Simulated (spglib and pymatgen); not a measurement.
Space group R-3, hexagonal axes (No. 148); a = b = 9.1253 Å, c = 11.3474 Å, α = β = 90.00°, γ = 120.00°

```tsv
atom	site	symmetry	x	y	z
Tb	3a	-3.	0.0000	0.0000	0.0000
Mo	18f	1	0.0177	0.1757	0.4025
S	6c	3.	0.0000	0.0000	0.2390
S	18f	1	0.3796	0.0021	0.2508
```

Which reflections appear in the electron diffraction pattern down [112]?

one of each Friedel pair, out to 0.69 1/Å (kinematic intensities, thin crystal, no double diffraction; above 0.5 % of the strongest):

| hkl | g (1/Å) | d (Å) | I (%) |
|---|---|---|---|
| 2 0 -1 | 0.268 | 3.732 | 57 |
| 1 -3 1 | 0.346 | 2.889 | 51 |
| 3 -3 0 | 0.380 | 2.634 | 100 |
| 1 3 -2 | 0.489 | 2.045 | 14 |
| 5 -3 -1 | 0.559 | 1.790 | 4.3 |
| 4 -6 1 | 0.675 | 1.481 | 12 |
| 2 -6 2 | 0.692 | 1.444 | 1.2 |

The structure is the DFT-relaxed one (GGA, GGA+U or r2SCAN) of Materials Project entry mp-1103853. (spglib and pymatgen; tolerance 0.01 Å.)
